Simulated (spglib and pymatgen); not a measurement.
## Cs$_{2}$TlFeF$_{6}$ in Fm-3m

Space group Fm-3m (No. 225); a = b = c = 9.3851 Å, α = β = γ = 90.00°

| atom | site | symmetry | x | y | z |
|---|---|---|---|---|---|
| Cs | 8c | -43m | 0.2500 | 0.2500 | 0.2500 |
| Tl | 4b | m-3m | 0.5000 | 0.5000 | 0.5000 |
| Fe | 4a | m-3m | 0.0000 | 0.0000 | 0.0000 |
| F | 24e | 4m.m | 0.0000 | 0.0000 | 0.2103 |

Question: Describe the stacking of atomic layers parallel to (110) and the surface mesh of an ideal cut.

Answer: Surface mesh 6.636 Å × 9.385 Å, angle 90.0°, area 62.28 Å². The stacking repeats (up to a lateral shift) every 3.318 Å. Layers (atoms within 0.1 Å grouped), per mesh:

```json
[
 {"layer": "1", "height (Å)": "0.00", "atoms": "F2", "formal charge": "-2", "gap to next (Å)": "0.53"},
 {"layer": "2", "height (Å)": "0.53", "atoms": "F2", "formal charge": "-2", "gap to next (Å)": "1.40"},
 {"layer": "3", "height (Å)": "1.92", "atoms": "F2 Fe Tl Cs2", "formal charge": "+4", "gap to next (Å)": "1.40"}
]
```

With formal charges Cs +1, Tl +1, Fe +3, F -1: the layers are charged, but a repeat unit that starts at layer 2 has no dipole, Tasker type II (non-polar for that cut).

Coordinates from mp-504603 of the Materials Project (computed, not measured). (spglib and pymatgen; tolerance 0.01 Å.)
